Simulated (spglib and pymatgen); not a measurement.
Space group I4/mmm (No. 139); a = b = 13.3619 Å, c = 5.1408 Å, α = β = γ = 90.00°

```csv
atom,site,symmetry,x,y,z
Hf,8h,m.2m,0.1387,0.1387,0.0000
Hf,8j,m2m.,0.0000,0.1924,0.5000
Fe,16k,..2,0.1481,0.3518,0.2500
Ge,8h,m.2m,0.2953,0.2953,0.0000
Ge,8i,m2m.,0.0000,0.2853,0.0000
Ge,8j,m2m.,0.0946,0.5000,0.0000
Ge,4e,4mm,0.0000,0.0000,0.2477
```

Question: What layers does a cut along (001) meet, and what is the surface unit cell?

Answer: Surface mesh 13.362 Å × 13.362 Å, angle 90.0°, area 178.54 Å². The stacking repeats (up to a lateral shift) every 2.570 Å. Layers (atoms within 0.1 Å grouped), per mesh:

```csv
layer,height (Å),atoms,gap to next (Å)
1,0.01,Ge2 Fe8,1.29
2,1.30,Ge12 Hf8,1.29
```

Coordinates from mp-1194083 of the Materials Project (computed, not measured). (spglib and pymatgen; tolerance 0.01 Å.)
